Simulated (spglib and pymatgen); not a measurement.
**Yb3Ni in Pnma**

Space group Pnma (No. 62); a = 7.224 Å, b = 9.612 Å, c = 6.367 Å, α = β = γ = 90.00°

```csv
atom,site,symmetry,x,y,z
Yb,8d,1,0.1721,0.0701,0.1693
Yb,4c,.m.,0.0463,0.2500,0.6443
Ni,4c,.m.,0.3870,0.2500,0.4476
```

Problem. Expand the sites to the full conventional cell.

Solution. 16 atoms, in fractional coordinates:

```csv
atom,x,y,z
Yb,0.1721,0.0701,0.1693
Yb,0.1721,0.4299,0.1693
Yb,0.3279,0.5701,0.6693
Yb,0.3279,0.9299,0.6693
Yb,0.6721,0.0701,0.3307
Yb,0.6721,0.4299,0.3307
Yb,0.8279,0.5701,0.8307
Yb,0.8279,0.9299,0.8307
Yb,0.0463,0.2500,0.6443
Yb,0.4537,0.7500,0.1443
Yb,0.5463,0.2500,0.8557
Yb,0.9537,0.7500,0.3557
Ni,0.1130,0.7500,0.9476
Ni,0.3870,0.2500,0.4476
Ni,0.6130,0.7500,0.5524
Ni,0.8870,0.2500,0.0524
```

Coordinates from mp-1189509 of the Materials Project (computed, not measured). (spglib and pymatgen; tolerance 0.01 Å.)
